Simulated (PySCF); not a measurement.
B(All)(Cl)(H) (C3H6BCl), SMILES C=CCBCl. Geometry: ωB97X-D3(BJ)/def2-SVP. The values are those of a single conformer.

Question: Give the equilibrium geometry at ωB97X-D3(BJ)/def2-SVP (PySCF confirms it by a frequency run) as a Z-matrix. (The exact figures need the calculation; the answer reports its results.)

Answer: One answer among several that fit: 
```
C
H 1 1.1015
H 1 1.1120 2 106.05
C 1 1.5055 2 111.93 3 -119.11
C 4 1.3342 1 124.99 2 -7.48
H 5 1.0941 4 121.36 1 -178.89
H 5 1.0961 6 117.15 4 179.93
H 4 1.0981 5 118.92 6 -0.38
B 1 1.5676 2 111.89 3 111.79
H 9 1.2066 1 122.76 2 160.09
Cl 9 1.7552 10 116.62 1 -177.41
```
Charge 0, spin multiplicity 1.
